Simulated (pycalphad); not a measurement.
Computed with pycalphad from the COST 507 light-alloy database (1999), at 1 atm. These are 1990s assessments: newer ones move some temperatures and phases.

# Al-0.48Sn-1.31Zn (at.%): equilibrium cooling sequence

```tsv
T (K)	phases above	phases below
925.4	LIQUID	FCC_A1 + LIQUID
493.4	FCC_A1 + LIQUID	BCT_A5 + FCC_A1 + LIQUID
493.2	BCT_A5 + FCC_A1 + LIQUID	BCT_A5 + FCC_A1
```

Changes were sought between steps of 40 K, so a narrower field can be missed.

FCC_A1 is fcc; BCT_A5 is bct (Sn).
